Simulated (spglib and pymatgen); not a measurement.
Data:

```
CELL_PARAMETERS angstrom
     11.35338     0.00000     0.00000
      0.00000     3.42622     0.00000
      0.00000     0.00000     5.30239
ATOMIC_POSITIONS crystal
  Li 0.06504 0.75000 0.40212
  Li 0.93496 0.25000 0.59788
  Li 0.43496 0.25000 0.90212
  Li 0.56504 0.75000 0.09788
  Gd 0.64021 0.25000 0.54767
  Gd 0.35979 0.75000 0.45233
  Gd 0.85979 0.75000 0.04767
  Gd 0.14021 0.25000 0.95233
  O  0.97396 0.25000 0.24623
  O  0.02604 0.75000 0.75377
  O  0.52604 0.75000 0.74623
  O  0.47396 0.25000 0.25377
  O  0.79776 0.25000 0.80227
  O  0.20224 0.75000 0.19773
  O  0.70224 0.75000 0.30227
  O  0.29776 0.25000 0.69773
```

**Question.** Determine the space group and list the independent atoms.

**Answer.** Orthorhombic, point group mmm, Pearson symbol oP16; the primitive cell holds 16 atoms. Sites, in one of the equivalent choices of origin:

Space group Pnma (No. 62); a = 11.3534 Å, b = 3.4262 Å, c = 5.3024 Å, α = β = γ = 90.00°

```csv
atom,site,symmetry,x,y,z
Li,4c,.m.,0.0650,0.7500,0.4021
Gd,4c,.m.,0.1402,0.2500,0.9523
O,4c,.m.,0.4740,0.2500,0.2538
O,4c,.m.,0.2022,0.7500,0.1977
```

Coordinates from mp-21332 of the Materials Project (computed, not measured). By spglib and pymatgen, symprec 0.01 Å.
